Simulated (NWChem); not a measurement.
# C4H5, doublet; SMILES C=[C]C=C

```xyz
9

C     -0.1872    -1.8860     0.0000
C      0.1502    -0.6259     0.0000
C      0.5030     0.6806     0.0000
C     -0.3755     1.7643     0.0000
H     -0.3372    -2.4448    -0.9340
H     -0.3372    -2.4448     0.9340
H      1.5814     0.8910     0.0000
H     -1.4571     1.6144     0.0000
H      0.0070     2.7862     0.0000
```
Atoms are numbered in this order, from 1.

Program: NWChem. Pople sets run with spherical d functions. Spin-unrestricted. In the optimisation the excess spin sits in a" (Cs, its own frame). Structure relaxed at the PBE0/def2-SVP, spin-unrestricted level. No stability test was run on the SCF state. Vertical excitations in the gas phase; the lowest state need not have the same character in each row. Excited states of an open shell can be spin-contaminated.

For level PBE/6-31G*, TDA:

```
Property                                                     Result
-----------------------------------------------------------  ------
lowest excitation (eV)                                         3.45
lowest empty minus highest occupied level, either spin (eV)    1.47
```

Problem. What are these values for level B3LYP/6-31G*, TDA?

Solution. The lowest excitation (eV) comes out as 3.72. The lowest empty minus highest occupied level, either spin (eV) is 3.22.
